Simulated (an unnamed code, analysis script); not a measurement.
# MnAu: anisotropy against c/a at fixed volume

How does the magnetocrystalline anisotropy of MnAu follow c/a at fixed volume?

Method: PBE, PAW set soft_1, in the unnamed code.

## (1) Set-up

It takes space group P4/mmm (No. 123, tetragonal). The conventional cell has a = 3.298 Å, b = 3.298 Å, c = 3.034 Å, α = 90.00°, β = 90.00°, γ = 90.00°. Nearest to Mn lie 8 Au at 2.78 Å and 2 Mn at 3.03 Å. Nearest to Au lie 8 Mn at 2.78 Å and 2 Au at 3.03 Å. Farther neighbours are not listed.

The cell comes from the Materials Project, a database of computed structures, and the real compound, where it exists, may take another one.

This is the database's cell with c/a scaled by 0.92 at fixed volume.

## (2) The first member, moments along [001]

A collinear run gave the moments typed here. Each cell is then solved with spin–orbit coupling for two directions of the moments, alike in all else.

File input.yaml:

```yaml
crystal:
  lattice:
    - [3.298165, 0.0, 0.0]
    - [0.0, 3.298165, 0.0]
    - [0.0, 0.0, 3.034311]
  atoms:
    - { symbol: Mn, position: [0.5, 0.5, 0.5], spin: 3.93, spin_axis: [0.0, 0.0, 1.0] }
    - { symbol: Au, position: [0.0, 0.0, 0.0] }
kpoints:
  mp_grid: { grid: [16, 16, 15] }
hamiltonian:
  xc: pbe
  noncollinear_xc: locally_collinear
  pseudopotentials: { kind: paw_fr, paw: { folder: soft_1 } }
scf:
  occupations: { method: fermi_dirac, width: 0.05 }
  max_iter: 120
  convergence: { dr2_threshold: 1.0e-08 }
  lower_state_search: "off"
basis:
  ecutwfc: 420.0
magnetization:
  noncollinear: true
  spin_orbit: true
output:
  hubbard: { sites: [{ species: Au, l: d }, { species: Mn, l: d }] }
```

Command:

```
> dft run input.yaml --threads 1 --pin off --max-ram 2048MiB --backend cpu --events-out ev --progress --plain --runs-dir out
```

Numbers of over 12 decimals in the logs are rounded to 6 here.

The program printed:

```text
Engine: dft, x86_64-unknown-linux-gnu
Pseudopotentials: kind: paw_fr
Pseudopotential: Mn, paw, valence charge 15, recommended cutoff 420 eV (normal), soft_1/Mn.paw
Pseudopotential: Au, paw, valence charge 19, recommended cutoff 420 eV (normal), soft_1/Au.paw
Functional definition: PBE
  parameter kappa = 0.804
  parameter beta = 0.066725
  exchange = pbe_x(kappa = kappa, mu = beta*pi^2/3)
  correlation = pbe_c(beta = beta)
Crystal: 2 atoms, lattice volume = 33.007 Å³
Basis set: ecut = 420 eV, 651 PW (Γ)
Bands: 42, of which v1, the nominal top of the filled ones, is band 34 counted from 1 (33 counted from 0)
Symmetry: 8 space group operations + 8 with time reversal
Magnetic group: BNS 123.345 (UNI 1005), of the structure as read, at distance tolerance 3.2e-5 Å
k-points: 360 of 3840 (time reversal used)
Projection manifold: j_resolved (fully-relativistic pseudo-atomic orbitals)
Non-local potential: Mn, projectors of the file, resolved by j, l = 0: 3, l = 1: 4, l = 2: 6, l = 3: 2
Non-local potential: Au, projectors of the file, resolved by j, l = 0: 3, l = 1: 4, l = 2: 4, l = 3: 2
PAW form: soft (Blöchl's): semilocal exchange-correlation on the pseudo side does not see the compensation charge
PAW one-centre angular grid: Mn, 590 points (default); XC on its mesh's 2633 points in the sphere
PAW one-centre angular grid: Au, 590 points (default); XC on its mesh's 2889 points in the sphere
Initial density: superposition of atomic densities (chi_scale 0.1, normalization cell, long waves kept (reshape's long-wave potential 0.00 eV rms))
Starting moments: Σ|m| = 3.93 μB on 1 of 2 sites
Initial wavefunctions: pseudopotential atomic-orbital guess
Functional: x = pbe(κ = 0.804, μ = 0.219515), c = pbe(β = 0.066725)
SCF iter   1: F=—  HF=-17108.775233 eV  |F-HF|=—  |Δ(HF+E_count)|=         —  Δρ=7.84e-1  dr2=2.82e2  dr2_m=1.44e1  ethr=3.10e-3  |M|=5.17e-1 ∫|m|=5.84e-1 μB  |m|>n=0.0e0 m-floor=0.0e0 τ_xc=0.0e0  β_m=0.30  ⟨swp⟩=8.3  Hψ=72352  notcnv=0  defer=5
preconditioner: auto → Kerker (q_TF=auto, 2.742 Å⁻¹)  [metal: Δε(μ)=0.001 eV  Ē_g=6.677 eV  σ=0.050 eV  W_gap=0.00  n_scr=10 (ndim 8)  ℏωp=27.4 eV  f_vac=0.000  D(μ)=2.06/eV (n_scr^D=18)]
spin=Noncollinear: Kerker preconditioning applied to the charge; magnetization (m_x, m_y, m_z) channels mix plain (no charge-response kernel on spin).
SCF iter   2: F=—  HF=-17091.444761 eV  |F-HF|=—  |Δ(HF+E_count)|=    1.73e1  Δρ=3.12e-1  dr2=2.33e1  dr2_m=4.03e-1  ethr=3.10e-3  |M|=2.64e0 ∫|m|=2.69e0 μB  |m|>n=0.0e0 m-floor=0.0e0 τ_xc=6.0e-20  β_m=1.00  ⟨swp⟩=4.4  Hψ=43916  notcnv=0  defer=139
[...]
SCF iter  13: F=—  HF=-17087.764289 eV  |F-HF|=—  |Δ(HF+E_count)|=   4.66e-7  Δρ=1.05e-5  dr2=2.78e-8  dr2_m=8.49e-9  ethr=7.20e-9  |M|=4.10e0 ∫|m|=4.25e0 μB  |m|>n=0.0e0 m-floor=0.0e0 τ_xc=2.5e-19  β_m=0.93  ⟨swp⟩=2.0  Hψ=17449  notcnv=0  defer=328
SCF iter  14: F=-17087.764289 eV  HF=-17087.764289 eV  |F-HF|=1.00e-9  |Δ(HF+E_count)|=   8.32e-9  Δρ=2.22e-6  dr2=1.94e-9  dr2_m=8.10e-11  ethr=2.94e-11  |M|=4.10e0 ∫|m|=4.25e0 μB  |m|>n=0.0e0 m-floor=0.0e0 τ_xc=2.5e-19  ⟨swp⟩=7.2  Hψ=39508  notcnv=0
SCF 1 converged in 14 iterations: F = -17087.764289 eV  dr2 = 1.94e-9
[...]
SCF converged after 14 iterations
Stability not checked: this state was not tested for a lower state beside it, because this non-collinear magnet's GGA is evaluated by the locally collinear projection, under which the energy is not smooth in the magnetisation (locally_collinear_gga; see scf.lower_state_search)
Magnetization: |M| = 4.0991 μB,  M = (+0.0000, -0.0000, +4.0991) μB
Absolute magnetization: 4.2521 μB (∫|m|, with the PAW one-centre terms)
  site 0: m = (+0.0000, -0.0000, +3.9154) μB, |m| = 3.9154 μB  (R = 1.15 Å)
  site 1: m = (-0.0000, -0.0000, +0.0942) μB, |m| = 0.0942 μB  (R = 1.15 Å)
Free energy (F): -17087.764289 eV
Harris-Foulkes:  -17087.764289 eV  (|F-HF|=1.00e-9)
Internal energy: -17087.755231 eV  (E = F + TS)
E sigma→0 (E₀):  -17087.759760 eV
Entropy (-TS):   -0.009057 eV (-4.529 meV/atom)
Fermi energy:    17.387410 eV
--- Per-component energies (eV) ---
  E_band       = -491.159785
  E_kinetic    = 886.303884
  E_local      = -3929.976905  (includes V_loc(G=0)·N_el)
  E_nonlocal   = 555.438908
  E_hartree    = 1570.070100
  E_xc         = -321.797208
  E_vxc        = -397.524471  (∫ρ·V_xc dr)
  E_paw        = -11091.101782  (= ΣΔE_a)
  E_vpaw       = -745.543091  (= ΣTr[D̂ρ^β])
  E_aug_tail   = 0.001322  (compensation charges beyond the density's cutoff)
  E_ewald      = -4756.693550
  E_smearing   = -0.009057  (= −TS)
  E_closure    = 0.000000  (closes the sum)
  Σ components = -17087.764289   (vs F -17087.764289, Δ=0.00e0)
--- Band table (eV; the first three rows and the last of 360) ---
  k-point 0: bands = [... 30 lower, 15.7567, 15.9630, 15.9880, 18.0174, 18.4469, 19.1931, 19.2275, 19.2898, ... 4 higher]
  k-point 1: bands = [... 30 lower, 15.6755, 15.8792, 15.9591, 18.0428, 18.4129, 19.0677, 19.1818, 19.2053, ... 4 higher]
  k-point 2: bands = [... 30 lower, 15.4660, 15.6605, 15.8749, 18.1061, 18.3151, 18.7765, 18.9197, 19.1424, ... 4 higher]
  k-point 359: bands = [... 30 lower, 15.5482, 15.8578, 16.1881, 16.2471, 19.5079, 19.6459, 20.5776, 20.6675, ... 4 higher]
--- Occupation matrices: 2 shells (Löwdin-built; ε = 2.00e-2, provisional) ---
  Mn0 d_3D: site group D4h (4/mmm)
  Mn0 d_3D spinor Tr n = 5.6132  λ = 0.070 0.082 0.204 0.206 0.208 0.952 0.959 0.961 0.982 0.989  [2× x2-y2 0.50 (Eg 1.00) E1/2g(0.50) | 3× xy 0.33 (T2g 1.00) E3/2g(0.67) | 3× xz 0.33 (T2g 1.00) E3/2g(0.67) | 2× z2 0.50 (Eg 1.00) E1/2g(0.50)]
  Au1 d_5D: site group D4h (4/mmm)
  Au1 d_5D spinor Tr n = 9.6621  λ = 0.935 0.941 0.950 0.955 0.965 0.971 0.980 0.984 0.987 0.993  [10× z2 0.20 (T2g 0.60) E3/2g(0.60)]
  Tr n, λ and their labels are of the run-group-symmetrised matrices; stabiliser: 16 of 32 elements of G0×{1,Θ} (closed), max defect 3.7e-15 at τ = 4.2e-3
```

The job ended after 4.5 min (1 thread of Intel Xeon Platinum 8259CL at 2.50GHz (Skylake/Cascade Lake), shared host; peak memory 1.1 GiB).

Reading the cycles: dr2 is the Hartree energy of the density residual (eV), the measure of convergence; HF is the Harris–Foulkes estimate of the energy, which meets the free energy F at convergence.

## (3) The first member, moments along [100]

Changes to input.yaml since step 2:

```diff
@@ -6,3 +6,3 @@
   atoms:
-    - { symbol: Mn, position: [0.5, 0.5, 0.5], spin: 3.93, spin_axis: [0.0, 0.0, 1.0] }
+    - { symbol: Mn, position: [0.5, 0.5, 0.5], spin: 3.93, spin_axis: [1.0, 0.0, 0.0] }
     - { symbol: Au, position: [0.0, 0.0, 0.0] }
```

The program printed:

```text
[...]
Crystal: 2 atoms, lattice volume = 33.007 Å³
Basis set: ecut = 420 eV, 651 PW (Γ)
Bands: 42, of which v1, the nominal top of the filled ones, is band 34 counted from 1 (33 counted from 0)
Symmetry: 4 space group operations + 4 with time reversal
[...]
k-points: 648 of 3840 (time reversal used)
Projection manifold: j_resolved (fully-relativistic pseudo-atomic orbitals)
[...]
--- Occupation matrices: 2 shells (Löwdin-built; ε = 2.00e-2, provisional) ---
  Mn0 d_3D: site group D4h (4/mmm)
  Mn0 d_3D spinor Tr n = 5.6134  λ = 0.071 0.082 0.204 0.206 0.207 0.952 0.960 0.960 0.982 0.989  [2× z2 0.50 (Eg 1.00) E3/2g(0.50) | 3× yz 0.33 (T2g 1.00) E3/2g(0.67) | 3× xy 0.33 (T2g 1.00) E3/2g(0.66) | 2× x2-y2 0.50 (Eg 1.00) E3/2g(0.50)]
  Au1 d_5D: site group D4h (4/mmm)
[...]
[key lines of the parts left out:]
SCF converged after 14 iterations
Magnetization: |M| = 4.1000 μB,  M = (+4.1000, +0.0000, -0.0000) μB
Free energy (F): -17087.764155 eV
Fermi energy:    17.391219 eV
```

The job ended after 7.7 min (1 thread; peak memory 1.6 GiB).

The energy lies 0.134 meV above that of the step before.

## (4) The series

The other members take other factors on c/a at fixed volume, with fractional positions and mesh kept. ΔE = E([100]) − E([001]), so ΔE > 0 favours [001]; 1 meV/Å³ is 160.2 MJ/m³.

| factor on c/a | mesh | ΔE (meV a cell) | K (MJ/m³) | ΔE at zero smearing (meV) | net spin moment (μB) | d orbital moment of the cell, first less second direction (μB) |
| --- | --- | --- | --- | --- | --- | --- |
| 0.92 | 16×16×15 | 0.134 | 0.649 | 0.247 | 4.10 | -0.0027 |
| 0.96 | 16×16×15 | -0.137 | -0.666 | -0.213 | 4.11 | -0.0011 |
| 1.04 | 16×16×15 | 0.101 | 0.490 | 0.0976 | 4.10 | 0.0014 |
| 1.08 | 16×16×15 | 0.354 | 1.72 | 0.367 | 4.09 | 0.0030 |
| 1.13 | 16×16×15 | 0.516 | 2.51 | 0.469 | 4.09 | 0.0060 |
| 1.18 | 16×16×15 | 0.757 | 3.67 | 0.810 | 4.08 | 0.0078 |

ΔE is a difference of free energies at a smearing of 0.05 eV.

## (5) Outcome

- ΔE at 0.92: 0.134 meV
- ΔE at 1.18: 0.757 meV
- most positive ΔE: 0.757 meV at 1.18

ΔE runs from -0.137 to 0.757 meV a cell; no line is fitted. At 1.04 the sign is not resolved. The spin–orbit part favours [001] at 0.92, 1.08, 1.13 and 1.18. ΔE favours [100] at 0.96. Each point stands on one mesh, whose error is not tested. Magnetic dipole terms are not included. The parent cell is cubic, so ΔE vanishes at factor 1 by symmetry. Only parallel order was typed, so where the real system orders otherwise this state is hypothetical. The atoms were not relaxed. In doubt: the program's search for lower states was switched off, so that the typed alignment is kept; lower states may exist.

[Logs and program files are shortened in this print: banners, set-up blocks, solver, clock and traceback lines can be left out without a mark of their own.]

[Logs are printed without paths, hosts, clocks, repeated set-up lines and the standing remarks that a program may print on its own settings, such as how far it seeks lower states.]

[Hosts, paths, dates, database ids (printed as entryN), source tags and the programs' standing remarks are cut or masked in the printed files.]
